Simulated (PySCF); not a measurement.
Gas-phase reaction: AgH = Ag + H

Computed with PySCF and rigid-rotor harmonic-oscillator thermochemistry at 1 bar. † marks an energy on the PBE0/def2-TZVP geometry and frequencies; other levels use their own. MP2 and CCSD(T) freeze the core. Open shells (unrestricted): Ag (multiplicity 2), H (multiplicity 2); the rest are closed-shell singlets. B3LYP is the form with VWN-RPA correlation. Ag: scalar-relativistic def2 core potential, no spin-orbit coupling. MP2 isn't extrapolated to the basis-set limit; its ΔH°(298 K) is 193.4 kJ in def2-SVP and 209.3 kJ in def2-TZVPP. CCSD(T) isn't extrapolated to the basis-set limit; its ΔH°(298 K) is 210.2 kJ in def2-SVP and 223.5 kJ in def2-TZVPP. The harmonic model lacks anharmonicity and excited electronic states, which grow with temperature; levels with a mode under 35 cm⁻¹ are left out. Warning, large T1 diagnostic: AgH (CCSD(T)/def2-SVP†).

ΔH° and ΔS° at 298 K: B3LYP/def2-TZVP† 221 kJ, 83 J/K; CCSD(T)/def2-SVP† 210 kJ, 83 J/K; MP2/def2-SVP† 193 kJ, 83 J/K; PBE/def2-SVP 226 kJ, 83 J/K; PBE0/def2-QZVP† 214 kJ, 83 J/K; PBE0/def2-SVP† 209 kJ, 83 J/K.

Problem. With the heat capacities included, give log10 K (1 bar) at 500, 600, 1000, 2000, 2500 K from B3LYP/def2-TZVP†, CCSD(T)/def2-SVP†, MP2/def2-SVP†, PBE/def2-SVP, PBE0/def2-QZVP†, PBE0/def2-SVP†.

Solution. 
```csv
T (K),B3LYP/def2-TZVP†,CCSD(T)/def2-SVP†,MP2/def2-SVP†,PBE/def2-SVP,PBE0/def2-QZVP†,PBE0/def2-SVP†
500,-18.7,-17.5,-15.8,-19.2,-18.0,-17.4
600,-14.8,-13.8,-12.4,-15.2,-14.2,-13.7
1000,-6.9,-6.3,-5.5,-7.2,-6.6,-6.3
2000,-0.9,-0.6,-0.2,-1.0,-0.7,-0.6
2500,0.4,0.6,0.9,0.2,0.5,0.6
```
